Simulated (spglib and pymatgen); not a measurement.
## PrSnIr in P-62m

```cif
data_Ir3Pr3Sn3
_chemical_formula_sum 'Pr3 Sn3 Ir3'
_space_group_name_H-M_alt 'P-62m'
_space_group_IT_number 189
_space_group_name_Hall 'P -6 -2'
_cell_length_a 7.47472
_cell_length_b 7.47472
_cell_length_c 4.21344
_cell_angle_alpha 90.000
_cell_angle_beta 90.000
_cell_angle_gamma 120.000
loop_
_atom_site_label
_atom_site_type_symbol
_atom_site_symmetry_multiplicity
_atom_site_Wyckoff_symbol
_atom_site_fract_x
_atom_site_fract_y
_atom_site_fract_z
_atom_site_occupancy
Pr1 Pr 3 f 0.00000 0.58696 0.00000 1
Sn1 Sn 3 g 0.75125 0.75125 0.50000 1
Ir1 Ir 2 d 0.33333 0.66667 0.50000 1
Ir2 Ir 1 a 0.00000 0.00000 0.00000 1
```

Question: Do the factor-group analysis of the Γ-point phonons.

Answer: Point group -6m2, 9 atoms in the primitive cell, 27 modes. Γ = 2A1' + 2A2' + 7E' + A1'' + 4A2'' + 2E''. Acoustic: E' + A2''. IR active: 6E' + 3A2''. Raman active: 2A1' + 6E' + 2E''. Silent: 2A2' + A1''. (Labels as in phonopy's character tables, standard setting.)

Question: State what symmetry allows for the dielectric, piezoelectric and elastic tensors.

Answer: Point group: -6m2
Centre of inversion: no
Chiral (Sohncke) group: no
Spontaneous polarisation: forbidden
Dielectric tensor: 2 independent; non-zero ε11, ε22, ε33
Piezoelectric tensor: 1 independent; non-zero d11, d12, d26
Elastic tensor: 5 independent; non-zero C11, C12, C13, C22, C23, C33, C44, C55, C66

(Cartesian frame: a along x, b in the xy plane; Voigt indices.)

The structure is the DFT-relaxed one (GGA, GGA+U or r2SCAN) of Materials Project entry mp-1205817. (spglib and pymatgen; tolerance 0.01 Å.)
